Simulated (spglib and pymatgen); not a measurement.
**AuI$_{2}$: a form to analyse**

The cell below is in an arbitrary setting: basis, origin, orientation and order of atoms are not standard.

```
CELL_PARAMETERS angstrom
      2.70022    -2.96610     0.93044
     -2.75760    -2.85441    -1.09663
      2.67498     3.32579   -15.38315
ATOMIC_POSITIONS crystal
  Au 0.22586 0.15641 0.04773
  Au 0.72586 0.15641 0.54773
  I  0.33998 0.15641 0.66185
  I  0.61174 0.65641 0.43361
  I  0.61174 0.15641 0.93361
  I  0.33998 0.65641 0.16185
```

Task: Find the space group, the conventional cell and the occupied Wyckoff positions.

Result: Tetragonal, point group 4/mmm, Pearson symbol tP6; the primitive cell holds 6 atoms. Sites, in one of the equivalent choices of origin:

Space group P4₂/mmc (No. 131); a = b = 4.1176 Å, c = 15.4241 Å, α = β = γ = 90.00°

```tsv
atom	site	symmetry	x	y	z
Au	2e	-4m2	0.0000	0.0000	0.2500
I	4i	2mm.	0.0000	0.5000	0.1359
```

Structure: Materials Project mp-1214760, relaxed with DFT. (spglib and pymatgen; tolerance 0.01 Å.)
